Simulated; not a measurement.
# Mo2NOF MXene monolayer in a perpendicular field

Aim: how the Mo2NOF MXene monolayer screens a field along its normal, and what the field does to its bands. A positive field points along +c.

Main program and level: unnamed code; plane-wave DFT, PBE-D3(BJ), built-in PAW (set soft_1); PAW set soft_1.

## (1) The structure

The cell holds 5 atoms: 1 F, 2 Mo, 1 N and 1 O. Its edges and angles: a = 2.953 Å, b = 2.953 Å, c = 39.820 Å, α = 90.0°, β = 90.0°, γ = 120.0°. Vacuum lies along c.

## (2) Relaxation

The starting cell is a guess, so the in-plane lattice and the atoms are relaxed first, with the slab cut off from its images along the normal.

input.yaml reads:

```yaml
crystal:
  lattice:
    - [2.953236, 0.0, 0.0]
    - [-1.476618, 2.5575773994, 0.0]
    - [0.0, 0.0, 39.8199344235]
  atoms:
    - { symbol: F, position: [0.3333333333, 0.6666666667, 0.4445009831] }
    - { symbol: Mo, position: [0.6666666667, 0.3333333333, 0.468572009] }
    - { symbol: "N", position: [0.0, 0.0, 0.4978354486] }
    - { symbol: Mo, position: [0.3333333333, 0.6666666667, 0.5270988882] }
    - { symbol: O, position: [0.6666666667, 0.3333333333, 0.5554990169] }
  periodic: [true, true, false]
kpoints:
  mp_grid: { grid: [12, 12, 1] }
hamiltonian:
  xc: pbe
  dispersion: d3bj
  pseudopotentials: { kind: paw, paw: { folder: soft_1 } }
scf:
  occupations: { method: fermi_dirac, width: 0.05 }
  convergence: { dr2_threshold: 1.0e-09 }
relax:
  f_tol: 0.004
  max_steps: 90
  cell: {}
output:
  write_potential: true
  write_density: true
  volumetric_format: npy
```

Run with:

```
$ dft run input.yaml --threads 2 --pin off --max-ram 3072MiB --backend cpu --events-out ev --progress --plain --runs-dir out
```

Numbers of over 12 decimals in the logs are rounded to 6 here.

What it wrote:

```text
Warning: relax.cell: scf.convergence.dr2_threshold = 1e-9 eV is looser than the 2.40460326999e-10 eV advised for a relaxation that steers and ends on the stress (1e-10 eV for each atom of the cell: 5, times the square of relax.cell.stress_2d_tol = 0.05 N/m over 14.4 Å (the atoms' height at the walk's start and 5 Å past either face), 3.467e-2 GPa, over a crystal's default 0.05). What an SCF threshold leaves in a stress goes as its square root, and in the free energy as the threshold itself, and one threshold admits the most on a small cell: [figures from the program's tests cut] Set scf.convergence.dr2_threshold to 2.40460326999e-10 eV or tighter. [rest of the remark cut]
Engine: dft, aarch64-unknown-linux-gnu
Pseudopotentials: kind: paw
Pseudopotential: F, paw, valence charge 7, recommended cutoff 420 eV (normal), soft_1/F.paw
Pseudopotential: Mo, paw, valence charge 14, recommended cutoff 420 eV (normal), soft_1/Mo.paw
Pseudopotential: N, paw, valence charge 5, recommended cutoff 420 eV (normal), soft_1/N.paw
Pseudopotential: O, paw, valence charge 6, recommended cutoff 420 eV (normal), soft_1/O.paw
Functional definition: PBE
  parameter kappa = 0.804
  parameter beta = 0.066725
  exchange = pbe_x(kappa = kappa, mu = beta*pi^2/3)
  correlation = pbe_c(beta = beta)
Crystal: 5 atoms, lattice volume = 300.765 Å³
Basis set: ecut = 420 eV, 5761 PW (Γ), exchange–correlation on 40×40×540 points (8 copies of the dense FFT grid, shifted against one another)
Bands: 28, of which v1, the nominal top of the filled ones, is band 23 counted from 1 (22 counted from 0)
Symmetry: 6 space group operations
Space group: P3m1 (ITA 156), of the structure as read, at distance tolerance 6.7e-5 Å
k-points: 19 of 144 (time reversal used)
Non-local potential: F, projectors of the file, l = 0: 2, l = 1: 2, l = 2: 1
Non-local potential: Mo, projectors of the file, l = 0: 3, l = 1: 2, l = 2: 2, l = 3: 1
Non-local potential: N, projectors of the file, l = 0: 2, l = 1: 2, l = 2: 1
Non-local potential: O, projectors of the file, l = 0: 2, l = 1: 2, l = 2: 1
PAW form: soft (Blöchl's): semilocal exchange-correlation on the pseudo side does not see the compensation charge
PAW one-centre angular grid: F, 110 points (default); XC on 64 Gauss nodes
PAW one-centre angular grid: Mo, 590 points (default); XC on 64 Gauss nodes
PAW one-centre angular grid: N, 110 points (default); XC on 64 Gauss nodes
PAW one-centre angular grid: O, 110 points (default); XC on 64 Gauss nodes
Initial density: superposition of atomic densities (neutral atoms: chi_scale 0, normalization atom)
Initial wavefunctions: pseudopotential atomic-orbital guess
Functional: x = pbe(κ = 0.804, μ = 0.219515), c = pbe(β = 0.066725)
SCF iter   1: F=—  HF=-11677.552213 eV  |F-HF|=—  |Δ(HF+E_count)|=         —  Δρ=8.78e-2  dr2=3.65e1  ethr=3.10e-3  ⟨swp⟩=15.8  Hψ=4317  notcnv=0
preconditioner: auto → LDOS  [metal: Δε(μ)=0.035 eV  Ē_g=11.424 eV  σ=0.050 eV  W_gap=0.17  n_scr=24 (ndim 8)  ℏωp=11.3 eV  f_vac=0.808  D(μ)=5.26/eV (n_scr^D=22)  β→1.0]
SCF iter   2: F=—  HF=-11671.106512 eV  |F-HF|=—  |Δ(HF+E_count)|=    6.45e0  Δρ=4.34e-2  dr2=4.53e0  ethr=3.10e-3  ⟨swp⟩=6.1  Hψ=1874  notcnv=0  defer=1
SCF iter   3: F=—  HF=-11670.843948 eV  |F-HF|=—  |Δ(HF+E_count)|=   2.63e-1  Δρ=2.11e-2  dr2=1.21e0  ethr=3.10e-3  ⟨swp⟩=5.6  Hψ=1874  notcnv=0
SCF iter   4: F=—  HF=-11670.521435 eV  |F-HF|=—  |Δ(HF+E_count)|=   3.23e-1  Δρ=3.98e-3  dr2=5.20e-2  ethr=2.62e-3  ⟨swp⟩=4.8  Hψ=1453  notcnv=0
SCF iter   5: F=—  HF=-11670.517779 eV  |F-HF|=—  |Δ(HF+E_count)|=   3.66e-3  Δρ=1.27e-3  dr2=1.29e-2  ethr=1.13e-4  ⟨swp⟩=4.9  Hψ=1585  notcnv=0  defer=1
SCF iter   6: F=—  HF=-11670.518713 eV  |F-HF|=—  |Δ(HF+E_count)|=   9.34e-4  Δρ=4.08e-4  dr2=1.39e-3  ethr=2.81e-5  ⟨swp⟩=2.8  Hψ=861  notcnv=0  defer=1
SCF iter   7: F=—  HF=-11670.518863 eV  |F-HF|=—  |Δ(HF+E_count)|=   1.50e-4  Δρ=2.29e-4  dr2=5.27e-4  ethr=3.03e-6  ⟨swp⟩=3.5  Hψ=1113  notcnv=0
SCF iter   8: F=—  HF=-11670.518849 eV  |F-HF|=—  |Δ(HF+E_count)|=   1.37e-5  Δρ=6.60e-5  dr2=3.48e-5  ethr=1.14e-6  ⟨swp⟩=2.1  Hψ=715  notcnv=0
SCF iter   9: F=—  HF=-11670.518855 eV  |F-HF|=—  |Δ(HF+E_count)|=   5.38e-6  Δρ=2.40e-5  dr2=2.05e-6  ethr=7.56e-8  ⟨swp⟩=3.4  Hψ=1162  notcnv=0
SCF iter  10: F=—  HF=-11670.518915 eV  |F-HF|=—  |Δ(HF+E_count)|=   6.05e-5  Δρ=9.88e-6  dr2=3.17e-7  ethr=4.47e-9  ⟨swp⟩=3.8  Hψ=1263  notcnv=0
SCF iter  11: F=—  HF=-11670.518916 eV  |F-HF|=—  |Δ(HF+E_count)|=   5.74e-7  Δρ=4.04e-6  dr2=7.07e-8  ethr=6.90e-10  ⟨swp⟩=3.4  Hψ=1175  notcnv=0
SCF iter  12: F=—  HF=-11670.518916 eV  |F-HF|=—  |Δ(HF+E_count)|=   3.16e-7  Δρ=1.59e-6  dr2=2.46e-8  ethr=1.54e-10  ⟨swp⟩=3.3  Hψ=1033  notcnv=0
SCF iter  13: F=-11670.518916 eV  HF=-11670.518916 eV  |F-HF|=6.13e-9  |Δ(HF+E_count)|=   4.51e-8  Δρ=4.07e-7  dr2=8.23e-10  ethr=2.17e-12  ⟨swp⟩=13.4  Hψ=5727  notcnv=0
SCF 1 converged in 13 iterations: F = -11670.518916 eV  dr2 = 8.23e-10
  greatest PAW one-centre occupation: 0.999 electrons in one spin orbital (limit 2), on the Mo atom at site 3 (counted from 0), in its partial waves of l = 0
relax step   1: F+E_penalty+E_count = -11670.51891607 eV  Δ(F+E_penalty+E_count) = +0.000e0 eV  max|allowed force component| = 7.291e0 eV/Å  Δτ_max = 0.0000 Å  P = +29.560 N/m  Ω = 300.765 Å³  fix = [c, alpha, beta]  reactions: c +0.000 N/m  (13 SCF iters, accepted)
Crystal: 5 atoms, lattice volume = 311.072 Å³
Basis set: ecut = 420 eV, 5905 PW (Γ), exchange–correlation on 40×40×540 points (8 copies of the dense FFT grid, shifted against one another)
Initial density: handed on by an earlier stage of this run
Initial wavefunctions: those handed on with the density
iter 1 solved again at ethr=1.56e-3 eV; its pass at ethr=3.10e-3 eV (dr2=7.17e-1 eV) is discarded
SCF iter   1: F=—  HF=-11672.202440 eV  |F-HF|=—  |Δ(HF+E_count)|=         —  Δρ=9.80e-3  dr2=7.25e-1  ethr=1.56e-3  ⟨swp⟩=1.8  Hψ=4113  notcnv=0
preconditioner: auto → LDOS  [metal: Δε(μ)=0.067 eV  Ē_g=8.915 eV  σ=0.050 eV  W_gap=0.32  n_scr=24 (ndim 8)  ℏωp=11.1 eV  f_vac=0.814  D(μ)=4.25/eV (n_scr^D=18)  β→1.0]
SCF iter   2: F=—  HF=-11672.091222 eV  |F-HF|=—  |Δ(HF+E_count)|=   1.11e-1  Δρ=5.49e-3  dr2=7.04e-2  ethr=1.56e-3  ⟨swp⟩=3.5  Hψ=1146  notcnv=0
SCF iter   3: F=—  HF=-11672.078358 eV  |F-HF|=—  |Δ(HF+E_count)|=   1.29e-2  Δρ=1.54e-3  dr2=9.26e-3  ethr=1.53e-4  ⟨swp⟩=3.3  Hψ=1372  notcnv=0
SCF iter   4: F=—  HF=-11672.077028 eV  |F-HF|=—  |Δ(HF+E_count)|=   1.33e-3  Δρ=6.55e-4  dr2=2.02e-3  ethr=2.01e-5  ⟨swp⟩=3.2  Hψ=1270  notcnv=0
[...]
[... from here on, the SCF cycles and remarks between the steps are left out ...]
relax step   4: F+E_penalty+E_count = -11672.82671706 eV  Δ(F+E_penalty+E_count) = -2.685e-1 eV  max|allowed force component| = 1.101e0 eV/Å  Δτ_max = 0.1921 Å  P = -7.187 N/m  Ω = 297.806 Å³  energy of the carried Pulay correction = +1.134e-3 eV  fix = [c, alpha, beta]  reactions: c -0.000 N/m  (10 SCF iters, accepted)
relax step   5: F+E_penalty+E_count = -11673.01137795 eV  Δ(F+E_penalty+E_count) = -1.847e-1 eV  max|allowed force component| = 1.470e0 eV/Å  Δτ_max = 0.1995 Å  P = -6.048 N/m  Ω = 278.945 Å³  energy of the carried Pulay correction = +8.635e-3 eV  fix = [c, alpha, beta]  reactions: c -0.000 N/m  (10 SCF iters, accepted)
relax step   6: F+E_penalty+E_count = -11673.11150115 eV  Δ(F+E_penalty+E_count) = -1.001e-1 eV  max|allowed force component| = 9.263e-1 eV/Å  Δτ_max = 0.0894 Å  P = -2.717 N/m  Ω = 268.448 Å³  energy of the carried Pulay correction = +1.302e-2 eV  fix = [c, alpha, beta]  reactions: c -0.000 N/m  (9 SCF iters, accepted)
relax step   7: F+E_penalty+E_count = -11673.14457714 eV  Δ(F+E_penalty+E_count) = -3.308e-2 eV  max|allowed force component| = 5.698e-1 eV/Å  Δτ_max = 0.0866 Å  P = +2.877 N/m  Ω = 265.440 Å³  energy of the carried Pulay correction = +1.431e-2 eV  fix = [c, alpha, beta]  reactions: c +0.000 N/m  (9 SCF iters, accepted)
relax step   8: F+E_penalty+E_count = -11673.15496049 eV  Δ(F+E_penalty+E_count) = -1.038e-2 eV  max|allowed force component| = 1.305e-1 eV/Å  Δτ_max = 0.0199 Å  P = -0.639 N/m  Ω = 268.290 Å³  energy of the carried Pulay correction = +1.309e-2 eV  fix = [c, alpha, beta]  reactions: c -0.000 N/m  (8 SCF iters, accepted)
relax step   9: F+E_penalty+E_count = -11673.15624580 eV  Δ(F+E_penalty+E_count) = -1.285e-3 eV  max|allowed force component| = 3.019e-2 eV/Å  Δτ_max = 0.0068 Å  P = +0.009 N/m  Ω = 267.694 Å³  energy of the carried Pulay correction = +1.335e-2 eV  fix = [c, alpha, beta]  reactions: c +0.000 N/m  (7 SCF iters, accepted)
relax step  10: F+E_penalty+E_count = -11673.15629678 eV  Δ(F+E_penalty+E_count) = -5.098e-5 eV  max|allowed force component| = 1.500e-3 eV/Å  Δτ_max = 0.0016 Å  P = +0.007 N/m  Ω = 267.657 Å³  energy of the carried Pulay correction = +1.336e-2 eV  fix = [c, alpha, beta]  reactions: c +0.000 N/m  (6 SCF iters, accepted)
relax step  11: F+E_penalty+E_count = -11673.14952866 eV  Δ(F+E_penalty+E_count) = +6.768e-3 eV  max|allowed force component| = 1.099e-3 eV/Å  Δτ_max = 0.0000 Å  P = -0.211 N/m  Ω = 267.657 Å³  fix = [c, alpha, beta]  reactions: c -0.000 N/m  stress off target by 2.11e-1 N/m on what of the cell is left free  SCF on the basis re-selected at this cell (its energy is not comparable with the rows above)  (6 SCF iters)
relax step  12: F+E_penalty+E_count = -11673.14970378 eV  Δ(F+E_penalty+E_count) = -1.751e-4 eV  max|allowed force component| = 1.287e-3 eV/Å  Δτ_max = 0.0011 Å  P = -0.017 N/m  Ω = 267.386 Å³  energy of the carried Pulay correction = +1.261e-4 eV  fix = [c, alpha, beta]  reactions: c -0.000 N/m  (6 SCF iters, accepted)
iter 1 solved again at ethr=7.39e-8 eV; its pass at ethr=3.10e-3 eV (dr2=3.40e-5 eV) is discarded
SCF iter   1: F=—  HF=-11673.149416 eV  |F-HF|=—  |Δ(HF+E_count)|=         —  Δρ=3.99e-6  dr2=1.09e-8  ethr=7.39e-8  ⟨swp⟩=7.9  Hψ=7809  notcnv=0
preconditioner: auto → LDOS  [metal: Δε(μ)=0.124 eV  Ē_g=9.681 eV  σ=0.050 eV  W_gap=0.49  n_scr=24 (ndim 8)  ℏωp=12.4 eV  f_vac=0.790  D(μ)=2.69/eV (n_scr^D=16)  β→1.0]
SCF iter   2: F=—  HF=-11673.149563 eV  |F-HF|=—  |Δ(HF+E_count)|=   1.46e-4  Δρ=2.55e-6  dr2=1.18e-8  ethr=2.38e-11  ⟨swp⟩=6.3  Hψ=2303  notcnv=0
SCF iter   3: F=-11673.149563 eV  HF=-11673.149563 eV  |F-HF|=1.27e-9  |Δ(HF+E_count)|=   4.22e-9  Δρ=4.77e-7  dr2=2.72e-10  ethr=2.17e-12  ⟨swp⟩=18.5  Hψ=6600  notcnv=0
SCF 13 converged in 3 iterations: F = -11673.149563 eV  dr2 = 2.72e-10
relax step  13: F+E_penalty+E_count = -11673.14956251 eV  Δ(F+E_penalty+E_count) = +1.413e-4 eV  max|allowed force component| = 1.282e-3 eV/Å  Δτ_max = 0.0000 Å  P = -0.020 N/m  Ω = 267.386 Å³  fix = [c, alpha, beta]  reactions: c -0.000 N/m  stress off target by 2.02e-2 N/m on what of the cell is left free  SCF on the basis re-selected at this cell (its energy is not comparable with the rows above)  (3 SCF iters)
basis re-selected at this cell: Δ(F+E_penalty+E_count) = +1.413e-4 eV, ΔP = -0.003 N/m vs the last step (what re-selecting the basis moved, of the pressure what is left beyond the Pulay correction that the steps carried, after the strain that the cell walked since its last selection, with what the two solves' SCF thresholds leave and, on support functions, any second-order correction that the steps lacked; it is no m [...]
WARN: The output density's exchange-correlation potential varies sharply where the density is thin. Do not read a vacuum level from v_tot or v_xc, or from such a field of the output density. On a cell that repeats whose density bears no net charge and no dipole along the vacuum's axis use v_es (v_loc + v_h of the components); under efield.dipole_correction with no amplitude use v_es + v_field, which holds any externa [...]
SCF converged after 3 iterations
Free energy (F): -11673.149563 eV
Harris-Foulkes:  -11673.149563 eV  (|F-HF|=1.27e-9)
Internal energy: -11673.128101 eV  (E = F + TS)
E sigma→0 (E₀):  -11673.138832 eV
Entropy (-TS):   -0.021461 eV (-4.292 meV/atom)
Fermi energy:    -6.482787 eV
--- Per-component energies (eV) ---
  E_band       = -1211.325674
  E_kinetic    = 1340.785598
  E_local      = -222314.491704  (includes V_loc(G=0)·N_el)
  E_nonlocal   = 471.600839
  E_hartree    = 110224.539999
  E_xc         = -560.114846
  E_vxc        = -704.560893  (∫ρ·V_xc dr)
  E_paw        = -6918.000507  (= ΣΔE_a)
  E_vpaw       = -453.742146  (= ΣTr[D̂ρ^β])
  E_aug_tail   = 0.002421  (compensation charges beyond the density's cutoff)
  E_ewald      = 106083.869535
  E_disp       = -1.319436  (pairwise vdW)
  E_smearing   = -0.021461  (= −TS)
  E_closure    = 0.000000  (closes the sum)
  Σ components = -11673.149563   (vs F -11673.149563, Δ=0.00e0)
--- Forces (eV/Å), atoms counted from 1 ---
  atom   1  F     -0.00000000    -0.00000000    -0.00127148
  atom   2  Mo     0.00000000    -0.00000000     0.00047230
  atom   3  N      0.00000000    -0.00000000    -0.00128030
  atom   4  Mo     0.00000000     0.00000000     0.00089221
  atom   5  O      0.00000000     0.00000000     0.00119398
  max |Σ_I F_I| component: 6.70e-6 eV/Å
--- 2D stress c σ (N/m, compression-positive) ---
       -0.020158       0.000000      -0.000000
       -0.000000      -0.020158      -0.000000
       -0.000000      -0.000000      -0.000000
  P = ½ c Tr σ = -0.0202 N/m
--- Band table (eV; the first three rows and the last of 19) ---
  k-point 0: bands = [... 19 lower, -9.6716, -8.4681, -7.2390, -7.2390, -6.8147, -6.5238, -6.5238, -4.8218, ... 1 higher]
  k-point 1: bands = [... 19 lower, -9.7490, -8.3784, -7.5267, -7.2261, -6.8102, -6.5429, -6.3657, -4.7868, ... 1 higher]
  k-point 2: bands = [... 19 lower, -9.9239, -8.5666, -7.6822, -7.0650, -6.9353, -6.3817, -6.0599, -4.4611, ... 1 higher]
  k-point 18: bands = [... 19 lower, -10.7635, -7.5152, -6.7626, -6.3358, -6.2354, -5.1664, -4.9709, -3.4764, ... 1 higher]
  the weakly bound empty levels are not read free of the cell's end (no_gap_told)
--- Relaxed structure (11 steps of the walk, 11 accepted, 2 SCFs on fresh bases) ---
  F+E_penalty+E_count = -11673.14956251 eV   max|allowed force component| = 1.282e-3 eV/Å   (the final SCF, on the basis selected at the relaxed cell)
  cell:  # Å, volume = 267.3858 Å³
    - [2.784541, 0, 0]
    - [-1.392270, 2.411483, 0]
    - [0, 0, 39.8199344235]
  atoms:
    - { symbol: F, position: [0.333333, 0.666667, 0.425620] }
    - { symbol: Mo, position: [0.666667, 0.333333, 0.463743] }
    - { symbol: N, position: [8.12115742249486e-19, 0, 0.498161] }
    - { symbol: Mo, position: [0.333333, 0.666667, 0.537242] }
    - { symbol: O, position: [0.666667, 0.333333, 0.568740] }
```

Run time: 1.8 min. Hardware: 2 threads of Arm Neoverse V2, shared host; peak memory 0.52 GiB.

This run has no spin polarisation, although Mo can carry a moment.

The steps of the relaxation:

```tsv
step	energy less that of the first step (eV)	largest force component (eV/Å)	volume (Å³)
1	0.0000	7.2909	300.77
2	-1.5582	3.0911	311.07
3	-2.0393	0.9521	307.95
4	-2.3078	1.1013	297.81
5	-2.4925	1.4703	278.94
6	-2.5926	0.9263	268.45
7	-2.6257	0.5698	265.44
8	-2.6360	0.1305	268.29
9	-2.6373	0.0302	267.69
10	-2.6374	0.0015	267.66
11*	-2.6306	0.0011	267.66
12	-2.6308	0.0013	267.39
13*	-2.6306	0.0013	267.39
```

Relaxation steps marked * repeat the geometry before them on a plane-wave basis chosen anew for their cell, so energy and pressure can jump there.

The run keeps the 6 symmetry operations that it works with, so distortions that break them were not tested.

```tsv
cell as run	before	after	change
a (Å)	2.953	2.785	-5.7 %
b (Å)	2.953	2.785	-5.7 %
```

The atoms that moved most (Å, along periodic axes as changes of fractional coordinates times the final cell, across vacuum about the mean position):

```tsv
atom	dx	dy	dz	length
F1	0.000	0.000	-0.752	0.752
O5	0.000	0.000	0.527	0.527
Mo4	0.000	0.000	0.404	0.404
Mo2	0.000	0.000	-0.192	0.192
N3	0.000	0.000	0.013	0.013
```

The relaxed structure:

```cif
data_structure
_symmetry_space_group_name_H-M 'P 1'
_symmetry_Int_Tables_number 1
_cell_length_a 2.7845
_cell_length_b 2.7845
_cell_length_c 39.8199
_cell_angle_alpha 90.000
_cell_angle_beta 90.000
_cell_angle_gamma 120.000
_cell_volume 267.39
loop_
_atom_site_label
_atom_site_type_symbol
_atom_site_fract_x
_atom_site_fract_y
_atom_site_fract_z
_atom_site_occupancy
F1 F 0.33333 0.66667 0.42562 1
Mo2 Mo 0.66667 0.33333 0.46374 1
N3 N 0.00000 0.00000 0.49816 1
Mo4 Mo 0.33333 0.66667 0.53724 1
O5 O 0.66667 0.33333 0.56874 1
```

This step gave:

| Quantity | Value |
| --- | --- |
| energy at zero smearing | -11673.1388 eV |

The lattice constant a goes from 2.953 to 2.785 Å.

(Continued in part 2 of 2.)

[Logs are printed without paths, hosts, clocks, repeated set-up lines and the standing remarks that a program may print on its own settings, such as how far it seeks lower states.]

[Hosts, paths, dates, database ids (printed as entryN), source tags and the programs' standing remarks are cut or masked in the printed files.]

[Maps of the electrostatic potential energy from the program leave out the sawtooth potential of an applied field or a dipole correction, so their vacuum need not be flat; planar profiles and work functions include it.]
